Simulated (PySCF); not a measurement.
Gas-phase reaction: 3 Ga(CH₃)₂NH₂ + C₄H₁₀ (n-butane) = 3 GaH(CH₃)₂ + (CH₃)₂NH + 2 CH₂NH

Energies from PySCF, thermal terms from the rigid-rotor harmonic-oscillator model, ideal gas at 1 bar. S°(298 K) at PBE0/def2-TZVP differs from the NASA 1993 table for C₄H₁₀ (n-butane) (-9 J/mol/K); whether the harmonic model or the table's entry is off was not settled. † marks an energy on the PBE0/def2-TZVP geometry and frequencies; other levels use their own. MP2 and CCSD(T) freeze the core. 6-31G* has spherical d functions here. All species are closed-shell singlets. Ga: all electrons, no relativistic terms. Methyl groups turn as free rotors in Ga(CH₃)₂NH₂, GaH(CH₃)₂. Ga(CH₃)₂NH₂, GaH(CH₃)₂, CH₂NH: computed as isolated molecules; such fragments, hydroxides, amides, oligomers or adducts are transient or little studied in the gas. MP2 isn't extrapolated to the basis-set limit; its ΔH°(298 K) is 568.1 kJ in def2-SVP and 599.1 kJ in def2-TZVPP. CCSD(T) isn't extrapolated to the basis-set limit. The harmonic model lacks anharmonicity and excited electronic states, which grow with temperature; levels with a mode under 35 cm⁻¹ are left out. Internal rotation in C₄H₁₀ (n-butane), (CH₃)₂NH is treated as a harmonic vibration of one conformer, which makes the entropy rough.

| level | ΔE electronic, kJ | ΔH°(298 K), kJ | ΔS°(298 K), J/K | ΔG°(2000 K), kJ |
|---|---|---|---|---|
| BLYP/def2-TZVP† | 506 | 463 | 317 | -112 |
| CCSD(T)/def2-SVP† | 567 | 525 | 317 | -50 |
| HF/6-31G* | 489 | 448 | 324 | -140 |
| HF/def2-TZVP† | 519 | 476 | 317 | -99 |
| MP2/def2-SVP† | 611 | 568 | 317 | -7 |
| MP2/def2-TZVPP† | 642 | 599 | 317 | 24 |
| PBE0/def2-SVP† | 594 | 551 | 317 | -24 |
| PBE0/def2-TZVP | 591 | 549 | 317 | -26 |
| r2SCAN/def2-TZVP† | 602 | 560 | 317 | -15 |
| LDA/def2-TZVP† | 666 | 623 | 317 | 48 |
| ωB97M-V/def2-TZVP† | 587 | 545 | 317 | -30 |
ΔH° is lowest at HF/6-31G* and highest at LDA/def2-TZVP†. No reference value is set beside these.
